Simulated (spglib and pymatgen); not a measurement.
# Ba$_{2}$GdNbO$_{6}$: one structure

```
Ba2GdNbO6
1.0
    0.00000     4.30251     4.30251
    4.30251     0.00000     4.30251
    4.30251     4.30251     0.00000
Ba Gd Nb O
2 1 1 6
Cartesian
  6.45376   6.45376   6.45376
  2.15125   2.15125   2.15125
  4.30251   4.30251   4.30251
  0.00000   0.00000   0.00000
  4.30251   6.58034   4.30251
  4.30251   2.02468   4.30251
  2.02468   4.30251   4.30251
  6.58034   4.30251   4.30251
  4.30251   4.30251   6.58034
  4.30251   4.30251   2.02468
```

Task: Give the reciprocal lattice vectors (with 2π) and the volume of the Brillouin zone.

Result: rows in 1/Å:
```
-0.7302   0.7302   0.7302
 0.7302  -0.7302   0.7302
 0.7302   0.7302  -0.7302
```

Zone volume 1.557 Å⁻³.

Task: Reduce the Γ-centred 5×5×5 Monkhorst–Pack mesh by symmetry and time reversal: how many points are left?

Result: 10 of 125.

The structure is the DFT-relaxed one (GGA, GGA+U or r2SCAN) of Materials Project entry mp-19996. Worked out with spglib and pymatgen to 0.01 Å.
